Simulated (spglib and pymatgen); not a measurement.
```cif
data_As2Fe2Sb2
_chemical_formula_sum 'Fe2 Sb2 As2'
_space_group_name_H-M_alt 'Pmn21'
_space_group_IT_number 31
_space_group_name_Hall 'P 2ac -2'
_cell_length_a 3.05096
_cell_length_b 5.56334
_cell_length_c 6.26731
_cell_angle_alpha 90.000
_cell_angle_beta 90.000
_cell_angle_gamma 90.000
loop_
_space_group_symop_operation_xyz
  'x, y, z'
  '-x+1/2, -y, z+1/2'
  '-x, y, z'
  'x+1/2, -y, z+1/2'
loop_
_atom_site_label
_atom_site_type_symbol
_atom_site_symmetry_multiplicity
_atom_site_Wyckoff_symbol
_atom_site_fract_x
_atom_site_fract_y
_atom_site_fract_z
_atom_site_occupancy
Fe1 Fe 2 a 0.00000 0.27338 0.69205 1
Sb1 Sb 2 a 0.00000 0.07066 0.05741 1
As1 As 2 a 0.00000 0.44183 0.34294 1
```

Problem. List the strongest reflections for Cu Kα radiation (λ = 1.54184 Å).

Solution. Simulated powder pattern, Cu Kα, λ = 1.54184 Å (kinematic, ideal powder, no thermal factors, no anomalous dispersion; the 30 strongest lines at most, above 1 %, up to 2θ = 90°):

```csv
2θ (°),d (Å),I/Imax (%),hkl
15.93,5.563,7.0,(010)
28.48,3.134,5.9,(002)
32.18,2.782,9.9,(020)
32.64,2.743,16,(101)
32.80,2.730,99,(012)
33.50,2.675,57,(110)
35.30,2.542,39,(021)
36.52,2.460,100,(111)
43.50,2.080,11,(022)
44.53,2.035,6.6,(112)
46.43,1.956,20,(013)
46.49,1.953,46,(121)
51.38,1.778,26,(031)
53.13,1.724,44,(103)
53.30,1.719,32,(122)
55.84,1.647,9.6,(113)
58.22,1.585,11,(130)
60.71,1.525,17,(200)
63.49,1.465,4.4,(123)
66.07,1.414,8.2,(132)
67.54,1.387,5.6,(033)
68.76,1.365,11,(024)
69.19,1.358,8.1,(041)
70.75,1.332,21,(212)
72.22,1.308,9.3,(221)
79.72,1.203,7.4,(213)
82.14,1.173,17,(142)
83.49,1.158,12,(231)
85.56,1.135,12,(115)
87.56,1.114,18,(134)
```

The structure is the DFT-relaxed one (GGA, GGA+U or r2SCAN) of Materials Project entry mp-988996. Worked out with spglib and pymatgen to 0.01 Å.
